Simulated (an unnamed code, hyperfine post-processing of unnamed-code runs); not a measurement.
# NaZr2CuF11: working out a paramagnetic 19F shift

A spin-polarised calculation (DFT, PBEsol+U, plane-wave PAW, default files (PAW set soft_2), collinear spin, scalar-relativistic; the unnamed code) with all Cu moments parallel (S = 0.5 each) puts a spin density ρ↑ − ρ↓ of 0.002978 e/Å³, counted along the moments, at one F nucleus (no Cu within 3.2 Å). Take g = 2, spin-only moments and Θ = 0 K (a pure Curie law); γ/2π of 19F is 40.0776 MHz/T.

**Task.** Find the contact field, the hyperfine constant and the contact shift at 330 K and 400 K, supposing that the crystal is a paramagnet with these local moments at both.

1. A spin density ρ_s carries a moment density μB ρ_s, and the contact field is B_c = (2μ₀/3) μB ρ_s. For 1 e/Å³ that is 7.769 T, so B_c = 0.02314 T.

2. With H = A S·I summed over the ions, A = γB_c/(2πS) = 40.0776 × 0.02314 / 0.5 = 1.85 MHz.

3. In a field B0 the paramagnet reaches only a fraction of saturation, M/M_sat = g μB (S + 1) B0 / [3 k_B (T − Θ)]. At 330 K this is 2.0355e-03 per tesla, or 1.44 % at 7.05 T.

4. The shift is that fraction of B_c over B0, so B0 drops out: δ = 0.02314 × 2.0355e-03 × 10⁶ = 47 ppm at 330 K.

5. At 400 K it scales by (330 − Θ)/(400 − Θ) = 0.825, to 39 ppm.

6. The sign says that the spin at the nucleus is parallel to the Cu moments. Over this level and the 2 others of the session's ladder with the same moment and an open gap (any hybrids aside), the field runs from 0.0186 to 0.0270 T. The valence electrons alone give 0.0335 T; the rest is the cores' response, which is the less certain part. Orbital and pseudocontact parts are not included.

Wall times in the study that this comes from, which may hold more runs than are used here (unnamed code, NaZr2CuF11, 15 atoms), all on 4 threads of Arm Neoverse V2, shared host:

| run | level | k-mesh | cutoff | wall time |
| --- | --- | --- | --- | --- |
| relaxation of atoms and fields at the nuclei | PBEsol+U, spin-polarised | 4×4×3 | 420 eV | 79 s |
| SCF and fields at the nuclei | PBEsol+U, spin-polarised | 5×5×3 | 420 eV | 54 s |
| SCF and fields at the nuclei | LDA+U, spin-polarised | 5×5×3 | 420 eV | 44 s |
| SCF and fields at the nuclei | r2SCAN, spin-polarised | 5×5×3 | 500 eV | 65 s |
| SCF and fields at the nuclei (altered settings) | PBEsol+U+D4, spin-polarised | 5×5×3 | 800 eV | 2.4 min |
| SCF and fields at the nuclei (altered settings) | PBEsol+U, spin-polarised | 5×5×3 | 420 eV | 52 s |

[Hosts, paths, dates, database ids (printed as entryN), source tags and the programs' standing remarks are cut or masked in the printed files.]
